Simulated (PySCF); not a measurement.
Gas-phase reaction: 2 BI₃ + 4 HBr → 3 I₂ + 2 Br₂ + 2 BH₂

Energies from PySCF, thermal terms from the rigid-rotor harmonic-oscillator model, ideal gas at 1 bar. † marks an energy on the PBE0/def2-TZVP geometry and frequencies. Open shells (unrestricted): BH₂ (multiplicity 2); the rest are closed-shell singlets. B3LYP is the form with VWN-RPA correlation. I: scalar-relativistic def2 core potential, no spin-orbit coupling. Br: all electrons, no relativistic terms.

| level | ΔH°(298 K), kJ |
|---|---|
| B3LYP/def2-TZVP† | ___ |
| PBE/def2-TZVP† | 987 |
| PBE0/def2-QZVP† | ___ |
| PBE0/def2-SVP† | 1068 |
| LDA/def2-TZVP† | 1122 |
| ωB97X-V/def2-TZVP† | ___ |

**Question.** Fill in the missing entries.

**Answer.** 
- B3LYP/def2-TZVP†, ΔH°(298 K), kJ: 919
- PBE0/def2-QZVP†, ΔH°(298 K), kJ: 983
- ωB97X-V/def2-TZVP†, ΔH°(298 K), kJ: 1003
